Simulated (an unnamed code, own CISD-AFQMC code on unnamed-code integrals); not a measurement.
C2H4Ge, SMILES `C=[CH][GeH]` (lower singlet; C–C–Ge–H torsion 179°) (charge 0, multiplicity 1). This singlet lies 1.25 eV below the relaxed triplet at the level B3LYP/cc-pVTZ // PBE0-D3(BJ)/def2-TZVP (unnamed code).

Cartesian coordinates (Å):
```xyz
7

C     -1.1674     0.0232     0.1428
C      0.1012     0.2342    -0.2222
Ge     1.4826    -0.8891     0.6093
H     -1.4225    -0.7403     0.8757
H     -2.0030     0.5904    -0.2629
H      0.3074     1.0086    -0.9580
H      2.7017    -0.2270    -0.1848
```
Charge 0, multiplicity 1.

Frozen-core correlation energies in cc-pVDZ at a geometry from PBE0-D3(BJ)/def2-TZVP, on an HF energy of -2153.33809 Ha (<S^2> = 0.00, restricted and unstable towards unrestricted orbitals). Wave-function levels are from the unnamed code, the walk from an own CISD-AFQMC code on the unnamed code integrals (time step 0.005/Ha, trial state from CCSD amplitudes, largest double 0.10).

```csv
level,correlation energy (mHa)
MP2,-362.4
CCSD,-403.5
CCSD(T),-418.5
```

**Question.** What correlation energy does phaseless AFQMC give, and where does it lie among these levels?

**Answer.** -419.5 ± 0.4 mHa (one standard error). AFQMC minus each level: MP2 -57.1 mHa, CCSD -16.0 mHa, CCSD(T) -1.0 mHa.
